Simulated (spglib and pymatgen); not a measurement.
## Cs2KLaCl6: a form to analyse

A powder of Cs₂KLaCl₆ is cubic.

Simulated powder pattern, Ag Kα, λ = 0.560885 Å (kinematic, ideal powder, no thermal factors, no anomalous dispersion; the 18 strongest lines at most, above 1 %, up to 2θ = 30°):

| 2θ (°) | I/Imax (%) |
|---|---|
| 4.79 | 18 |
| 7.83 | 100 |
| 9.18 | 7.8 |
| 9.59 | 30 |
| 11.08 | 70 |
| 13.58 | 51 |
| 14.40 | 5.7 |
| 15.69 | 53 |
| 17.55 | 27 |
| 18.42 | 13 |
| 19.25 | 19 |
| 20.80 | 32 |
| 22.26 | 9.1 |
| 23.63 | 16 |
| 24.93 | 26 |
| 26.16 | 8.3 |
| 27.35 | 19 |
| 28.49 | 18 |

Assign Miller indices and find the cell.

Centring F, a = b = c = 11.6235 Å, α = β = γ = 90.00°. Lines: 4.79° (111), 7.83° (220), 9.18° (311), 9.59° (222), 11.08° (400), 13.58° (422), 14.40° (511)+(333), 15.69° (440), 17.55° (620), 18.42° (622), 19.25° (444), 20.80° (642), 22.26° (800), 23.63° (822)+(660), 24.93° (840), 26.16° (664), 27.35° (844), 28.49° (862)+(10 2 0). The structure behind the pattern has space group Fm-3m (No. 225); the lines alone need not fix it.

Structure: Materials Project mp-1113044, relaxed with DFT. Analysis: spglib and pymatgen, 0.01 Å.
